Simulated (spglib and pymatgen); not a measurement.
**Tb$_{3}$Si$_{3}$Ni structure problem**

Space group Imm2 (No. 44); a = 3.9351 Å, b = 4.1540 Å, c = 17.4606 Å, α = β = γ = 90.00°

```csv
atom,site,symmetry,x,y,z
Tb,2b,mm2,0.5000,0.0000,0.1850
Tb,2b,mm2,0.0000,0.5000,0.3182
Tb,2a,mm2,0.0000,0.0000,0.9993
Si,2b,mm2,0.5000,0.0000,0.3623
Si,2b,mm2,0.0000,0.5000,0.1435
Si,2a,mm2,0.0000,0.0000,0.5593
Ni,2a,mm2,0.0000,0.0000,0.4324
```

Q: List the strongest reflections for Cu Kα radiation (λ = 1.54184 Å).

A: Simulated powder pattern, Cu Kα, λ = 1.54184 Å (kinematic, ideal powder, no thermal factors, no anomalous dispersion; the 30 strongest lines at most, above 1 %, up to 2θ = 90°):

```tsv
2θ (°)	d (Å)	I/Imax (%)	hkl
21.99	4.041	17	(011)
26.36	3.381	7.0	(013)
27.36	3.260	57	(103)
30.72	2.910	21	(006)
31.31	2.857	4.3	(110)
32.99	2.715	100	(112)
33.52	2.673	58	(015)
37.63	2.390	20	(114)
42.93	2.107	16	(107)
43.58	2.077	23	(020)
44.44	2.039	9.0	(116)
46.14	1.968	19	(200)
51.67	1.769	4.1	(211)
52.22	1.752	20	(123)
52.60	1.740	12	(109)
52.78	1.734	16	(118)
54.26	1.691	8.6	(026)
56.45	1.630	7.7	(206)
58.22	1.585	24	(215)
62.65	1.483	12	(0 1 11)
62.83	1.479	10	(127)
65.33	1.428	13	(220)
70.62	1.334	9.4	(129)
73.28	1.292	9.8	(132)
73.59	1.287	5.9	(035)
73.91	1.282	6.9	(226)
77.02	1.238	8.5	(312)
81.24	1.184	11	(2 1 11)
84.83	1.143	7.4	(1 1 14)
86.92	1.121	4.0	(138)
```

Coordinates from mp-1217636 of the Materials Project (computed, not measured). Worked out with spglib and pymatgen to 0.01 Å.
